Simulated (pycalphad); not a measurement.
Computed with pycalphad from the COST 507 light-alloy database (1999), at 1 atm. These are 1990s assessments: newer ones move some temperatures and phases. Diffusion is slow at the low end, where real alloys seldom reach equilibrium.

**Question.** How does the equilibrium phase assembly of Ti-14.41W (wt.%) change on cooling from 2850 K to 550 K?

**Answer.** 
| T (K) | phases above | phases below |
|---|---|---|
| 2112.1 | LIQUID | BCC_A2 + LIQUID |
| 1998.7 | BCC_A2 + LIQUID | BCC_A2 |
| 1073.5 | BCC_A2 | BCC_A2 + HCP_A3 |
Changes were sought between steps of 100 K, so a narrower field can be missed.

BCC_A2 is bcc; HCP_A3 is hcp.
